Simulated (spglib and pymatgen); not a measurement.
Space group I-4 (No. 82); a = b = 6.484 Å, c = 8.916 Å, α = β = γ = 90.00°

```csv
atom,site,symmetry,x,y,z
Ba,2d,-4..,0.5000,0.0000,0.2500
Tm,2a,-4..,0.0000,0.0000,0.0000
Fe,8g,1,0.0239,0.2403,0.3822
O,8g,1,0.7201,0.2034,0.0195
O,4e,2..,0.0000,0.0000,0.2516
O,2c,-4..,0.0000,0.5000,0.2500
```

Question: What layers does a cut along (001) meet, and what is the surface unit cell?

Answer: Surface mesh 6.484 Å × 6.484 Å, angle 90.0°, area 42.05 Å². The stacking repeats (up to a lateral shift) every 4.458 Å. Layers (atoms within 0.1 Å grouped), per mesh:

```tsv
layer	height (Å)	atoms	gap to next (Å)
1	0.01	O3 Ba	1.18
2	1.19	Fe2	0.88
3	2.07	O2	0.17
4	2.24	Tm	0.17
5	2.42	O2	0.88
6	3.29	Fe2	1.18
```

Coordinates from mp-1103591 of the Materials Project (computed, not measured). (spglib and pymatgen; tolerance 0.01 Å.)
